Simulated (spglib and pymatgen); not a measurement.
Simulated powder pattern, Cu Kα1, λ = 1.54056 Å (kinematic, ideal powder, no thermal factors, no anomalous dispersion; the 14 strongest lines at most, above 1 %, up to 2θ = 90°):

```json
[
 {"2θ (°)": "20.92", "I/Imax (%)": "37"},
 {"2θ (°)": "25.60", "I/Imax (%)": "100"},
 {"2θ (°)": "25.99", "I/Imax (%)": "47"},
 {"2θ (°)": "26.63", "I/Imax (%)": "61"},
 {"2θ (°)": "27.73", "I/Imax (%)": "70"},
 {"2θ (°)": "29.20", "I/Imax (%)": "36"},
 {"2θ (°)": "29.75", "I/Imax (%)": "30"},
 {"2θ (°)": "30.22", "I/Imax (%)": "71"},
 {"2θ (°)": "31.86", "I/Imax (%)": "62"},
 {"2θ (°)": "33.79", "I/Imax (%)": "89"},
 {"2θ (°)": "34.11", "I/Imax (%)": "39"},
 {"2θ (°)": "36.66", "I/Imax (%)": "50"},
 {"2θ (°)": "39.88", "I/Imax (%)": "67"},
 {"2θ (°)": "49.34", "I/Imax (%)": "65"}
]
```

Problem. Pick the candidate that matches the pattern.
A. Ba4Li2(CdP2)3, Cmcm (No. 63), a = 4.5170 Å, b = 20.0692 Å, c = 16.9674 Å, α = β = γ = 90.00°
B. BaCdP2O7, P-1 (No. 2), a = 5.7405 Å, b = 7.1760 Å, c = 7.7748 Å, α = 78.42°, β = 89.42°, γ = 86.38°
C. Ba4Li2(CdAs2)3, Cmcm (No. 63), a = 4.6643 Å, b = 20.6364 Å, c = 17.3745 Å, α = β = γ = 90.00°
D. LiCdPO4, Pna2₁ (No. 33), a = 10.9143 Å, b = 4.8663 Å, c = 6.3863 Å, α = β = γ = 90.00°

Solution. A, Ba4Li2(CdP2)3, Cmcm (No. 63), a = 4.5170 Å, b = 20.0692 Å, c = 16.9674 Å, α = β = γ = 90.00°

Other candidates: BaCdP2O7, DFT-relaxed, Materials Project mp-6695; Ba4Li2(CdAs2)3, DFT-relaxed, Materials Project mp-1192557; LiCdPO4, DFT-relaxed, Materials Project mp-556786.

Structure: Materials Project mp-1192527, relaxed with DFT. By spglib and pymatgen, symprec 0.01 Å.
